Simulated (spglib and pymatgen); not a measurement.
# Sr$_{8}$Rh$_{5}$: a form to analyse

```cif
data_Rh5Sr8
_chemical_formula_sum 'Sr8 Rh5'
_space_group_name_H-M_alt 'Pm-3m'
_space_group_IT_number 221
_space_group_name_Hall '-P 4 2 3'
_cell_length_a 7.25873
_cell_length_b 7.25873
_cell_length_c 7.25873
_cell_angle_alpha 90.000
_cell_angle_beta 90.000
_cell_angle_gamma 90.000
loop_
_atom_site_label
_atom_site_type_symbol
_atom_site_symmetry_multiplicity
_atom_site_Wyckoff_symbol
_atom_site_fract_x
_atom_site_fract_y
_atom_site_fract_z
_atom_site_occupancy
Sr1 Sr 8 g 0.25114 0.25114 0.25114 1
Rh1 Rh 1 a 0.00000 0.00000 0.00000 1
Rh2 Rh 3 c 0.00000 0.50000 0.50000 1
Rh3 Rh 1 b 0.50000 0.50000 0.50000 1
```

### Question
Compute the powder pattern for neutron radiation (λ = 1.5401 Å).

### Answer
Simulated powder pattern, neutron, λ = 1.5401 Å (kinematic, ideal powder, no thermal factors, coherent scattering alone; the 30 strongest lines at most, above 1 %, up to 2θ = 90°):

```csv
2θ (°),I/Imax (%),hkl
12.18,2.1,(100)
17.26,1.8,(110)
21.18,7.3,(111)
24.50,9.5,(200)
27.44,1.3,(210)
30.12,1.2,(211)
34.92,100,(220)
37.12,1.1,(221)+(300)
41.20,6.3,(311)
43.12,4.5,(222)
46.77,1.1,(321)
50.22,26,(400)
55.09,3.9,(331)
56.64,8.5,(420)
62.63,74,(422)
66.90,3.8,(511)+(333)
69.68,1.0,(432)+(520)
73.76,30,(440)
77.75,4.8,(531)
79.07,6.7,(442)+(600)
84.28,51,(620)
85.58,1.1,(621)+(540)
88.16,2.1,(533)
89.45,4.8,(622)
```

Structure: Materials Project mp-1103521, relaxed with DFT. Worked out with spglib and pymatgen to 0.01 Å.
